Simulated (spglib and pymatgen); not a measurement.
Space group Fm-3m (No. 225); a = 7.3891 Å, b = 7.3891 Å, c = 7.3891 Å, α = 90.00°, β = 90.00°, γ = 90.00°

```csv
atom,site,symmetry,x,y,z
Nd,4a,m-3m,0.0000,0.0000,0.0000
Mg,8c,-43m,0.2500,0.2500,0.2500
Mg,4b,m-3m,0.5000,0.5000,0.5000
```

The cell is strained by -3 % along [010]; perpendicular directions and fractional coordinates are kept.

Task: Which space group has the crystal after this change?

Result: Tetragonal, point group 4/mmm (order 16, from 48), Pearson symbol tI8. Geometry alone; nothing is said of energy. Sites in one of the equivalent settings:

Space group I4/mmm (No. 139); a = b = 5.225 Å, c = 7.167 Å, α = β = γ = 90.00°

| atom | site | symmetry | x | y | z |
|---|---|---|---|---|---|
| Nd | 2a | 4/mmm | 0.0000 | 0.0000 | 0.0000 |
| Mg | 4d | -4m2 | 0.0000 | 0.5000 | 0.2500 |
| Mg | 2b | 4/mmm | 0.0000 | 0.0000 | 0.5000 |

Coordinates from mp-1787 of the Materials Project (computed, not measured). By spglib and pymatgen, symprec 0.01 Å.
